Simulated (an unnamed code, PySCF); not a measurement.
System: Li3, charge 0, multiplicity 2. It need not be the lowest isomer of its formula. 
Structure (B3LYP-D3(BJ)/def2-TZVP (unnamed code) minimum search):
```
Li
Li 1 2.7852
Li 1 2.7852 2 75.11
```
Charge 0, spin multiplicity 2.

Total electronic energies in hartree. Correlated levels leave the core frozen unless marked. Open shells are spin-unrestricted. Spin-orbit coupling is left out. No relativistic terms. FCI takes restricted orbitals. CBS(X,Y): correlation extrapolated as X^-3; Hartree-Fock from the larger set.

The UHF reference is spin-contaminated (<S^2> 0.48 over the pure value in the largest basis). The T1 diagnostic of CCSD in the largest basis is 0.146, which is high, so the coupled-cluster rows are less sure than usual.

| level | program | energy (Eh) |
|---|---|---|
| HF/def2-TZVPD | PySCF | -22.31539 |
| HF/def2-QZVPP | unnamed code | -22.32178 |
| HF-D4/def2-TZVPD | PySCF + dftd4 | -22.31796 |
| RI-HF/def2-QZVPPD | unnamed code | -22.32180 |
| SVWN5/def2-TZVPD | unnamed code | [?] |
| BLYP-D4/def2-TZVPD | unnamed code + dftd4 | -22.49853 |
| revPBE/def2-TZVPD | unnamed code | -22.51160 |
| r2SCAN-D4/def2-TZVPD | unnamed code + dftd4 | -22.49099 |
| PBE0/def2-TZVP | unnamed code | -22.45279 |
| PBE0/def2-TZVPD | unnamed code | -22.45305 |
| TPSSh/def2-TZVPD | PySCF | -22.52360 |
| r2SCANh/def2-TZVPD | unnamed code | -22.49044 |
| LC-wPBE/def2-TZVPD | unnamed code | -22.46435 |
| SCS-MP2/STO-3G | unnamed code | -21.98663 |
| SCS-MP2/def2-SVP | unnamed code | -22.30766 |
| SCS-MP2/def2-TZVPP | unnamed code | -22.33544 |
| SCS-MP2/def2-TZVPPD | unnamed code | -22.33609 |
| CCSD/6-31G | unnamed code | -22.33913 |
| CCSD/def2-SVPD | unnamed code | -22.32473 |
| CCSD(T)/6-31G* | unnamed code | -22.34621 |
| CCSD(T)/def2-TZVPPD | unnamed code | -22.35257 |
| FCI/STO-3G | unnamed code | -22.00341 |
| CCSD(T)/CBS(def2-TZVPPD,def2-QZVPPD) | unnamed code | -22.3584 |

Task: What belongs in the gaps?

Result: 
- SVWN5/def2-TZVPD, energy (Eh): -22.09354
